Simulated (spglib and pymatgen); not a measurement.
# AlGa(PO$_{4}$)$_{2}$ structure problem

```
CELL_PARAMETERS angstrom
      3.58860    -3.55396     0.00000
      3.58860     3.55396     0.00000
     -0.03568     0.00000     7.07557
ATOMIC_POSITIONS crystal
  Al 0.19188 0.80812 0.50000
  Ga 0.80257 0.19743 0.00000
  P  0.69298 0.69354 0.74575
  P  0.30646 0.30702 0.25425
  O  0.76622 0.84954 0.92650
  O  0.15046 0.23378 0.07350
  O  0.86406 0.77176 0.57570
  O  0.22824 0.13594 0.42430
  O  0.40145 0.74347 0.69294
  O  0.25653 0.59855 0.30706
  O  0.73478 0.39562 0.78808
  O  0.60438 0.26522 0.21192
```

Give it as an XYZ file.


```xyz
12
Lattice="3.5886 -3.5540 0.0000 3.5886 3.5540 0.0000 -0.0357 0.0000 7.0756" Properties=species:S:1:pos:R:3 pbc="T T T"
Al     3.5708     2.1901     3.5378
Ga     3.5886    -2.1506     0.0000
P      4.9491     0.0020     5.2766
P      2.1925     0.0020     1.7990
O      5.7653     0.2961     6.5555
O      1.3763     0.2961     0.5201
O      5.8498    -0.3280     4.0734
O      1.2918    -0.3280     3.0022
O      4.0839     1.2155     4.9029
O      3.0576     1.2155     2.1726
O      4.0284    -1.2054     5.5761
O      3.1131    -1.2054     1.4995
```

Structure: Materials Project mp-1228948, relaxed with DFT. Analysis: spglib and pymatgen, 0.01 Å.
